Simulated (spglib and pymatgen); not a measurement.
## TbHoAl4 in F-43m

Space group F-43m (No. 216); a = b = c = 7.827 Å, α = β = γ = 90.00°

| atom | site | symmetry | x | y | z |
|---|---|---|---|---|---|
| Tb | 4a | -43m | 0.0000 | 0.0000 | 0.0000 |
| Ho | 4c | -43m | 0.2500 | 0.2500 | 0.2500 |
| Al | 16e | .3m | 0.6250 | 0.6250 | 0.6250 |

**Question.** Do the factor-group analysis of the Γ-point phonons.

**Answer.** Point group -43m, 6 atoms in the primitive cell, 18 modes. Γ = A1 + E + T1 + 4T2. Acoustic: T2. IR active: 3T2. Raman active: A1 + E + 3T2. Silent: T1. (Labels as in phonopy's character tables, standard setting.)

**Question.** State what symmetry allows for the dielectric, piezoelectric and elastic tensors.

**Answer.** 
```
Quantity                                                                               Result
------------------------  -------------------------------------------------------------------
Point group                                                                              -43m
Centre of inversion                                                                        no
Chiral (Sohncke) group                                                                     no
Spontaneous polarisation                                                            forbidden
Dielectric tensor                                       1 independent; non-zero ε11, ε22, ε33
Piezoelectric tensor                                    1 independent; non-zero d14, d25, d36
Elastic tensor            3 independent; non-zero C11, C12, C13, C22, C23, C33, C44, C55, C66
```

(Cartesian frame: a along x, b in the xy plane; Voigt indices.)

Structure: Materials Project mp-1217470, relaxed with DFT. Worked out with spglib and pymatgen to 0.01 Å.
